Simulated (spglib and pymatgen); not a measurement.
Space group C2/c (No. 15); a = 11.8155 Å, b = 9.9837 Å, c = 7.7270 Å, α = γ = 90.00°, β = 126.23°

```tsv
atom	site	symmetry	x	y	z
Zr	4e	2	0.0000	0.2144	0.7500
Zr	8f	1	0.2057	0.4286	0.3336
F	4d	-1	0.2500	0.2500	0.5000
F	4e	2	0.0000	0.3935	0.2500
F	8f	1	0.1094	0.2926	0.0751
F	8f	1	0.3831	0.4461	0.0448
F	8f	1	0.2874	0.0296	0.3930
F	8f	1	0.3811	0.1206	0.2165
F	8f	1	0.1230	0.1536	0.6498
```

Primitive lattice vectors (Å):
```
 5.9077  -4.9919   0.0000
 5.9077   4.9919   0.0000
-4.5671   0.0000   6.2328
```

Task: Compute the reciprocal basis b1, b2, b3 (a_i·b_j = 2π δ_ij).

Result: rows in 1/Å:
```
 0.5318  -0.6293   0.3897
 0.5318   0.6293   0.3897
 0.0000   0.0000   1.0081
```

Zone volume 0.6747 Å⁻³.

Task: Reduce the Γ-centred 5×5×6 Monkhorst–Pack mesh by symmetry and time reversal: how many points are left?

Result: 48 of 150.

Structure: Materials Project mp-1194272, relaxed with DFT. Analysis: spglib and pymatgen, 0.01 Å.
